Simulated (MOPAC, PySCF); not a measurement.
H₆O₂Si₃, SMILES `[SiH2]([Si@H]1[SiH2]O1)O` (H–O–Si–Si torsion 178°, O–Si–Si–Si torsion -139°), neutral singlet in the gas phase. 

Cartesian coordinates (Å):
```xyz
11

O     -2.7213    -0.5410    -0.0866
Si    -1.5056     0.5753    -0.2267
Si     0.4809    -0.5440    -0.7346
O      1.3126    -1.2035     0.6074
Si     2.4198     0.0028     0.1695
H     -3.6044    -0.2405     0.1442
H     -1.7971     1.5563    -1.3064
H     -1.3115     1.3392     1.0327
H      0.3911    -1.4814    -1.8808
H      2.6067     1.0527     1.1948
H      3.7289    -0.5159    -0.2832
```
Charge 0, multiplicity 1.

All levels are single points at this geometry (B3LYP-D3(BJ)/def2-TZVP); Pople sets use spherical d functions. Orbital energies aren't observables, and empty levels follow the basis.

ωB97X-D3(BJ)/def2-TZVP in PySCF gives HOMO (eV) = -9.04.

Problem. Estimate the HOMO (eV) from each of these levels: PBE-D3(BJ)/def2-TZVP in PySCF; B3LYP/3-21G in PySCF; B3LYP/6-31G* in PySCF; B3LYP/LANL2DZ in PySCF; BP86/6-31G* in PySCF; M06-2X/6-31G* in PySCF; HF/3-21G in PySCF; PM6 in MOPAC.

Solution. 
```tsv
level	HOMO (eV)
PBE-D3(BJ)/def2-TZVP in PySCF	-5.77
B3LYP/3-21G in PySCF	-6.50
B3LYP/6-31G* in PySCF	-6.45
B3LYP/LANL2DZ in PySCF	-6.82
BP86/6-31G* in PySCF	-5.70
M06-2X/6-31G* in PySCF	-7.64
HF/3-21G in PySCF	-9.24
PM6 in MOPAC	-7.62
```
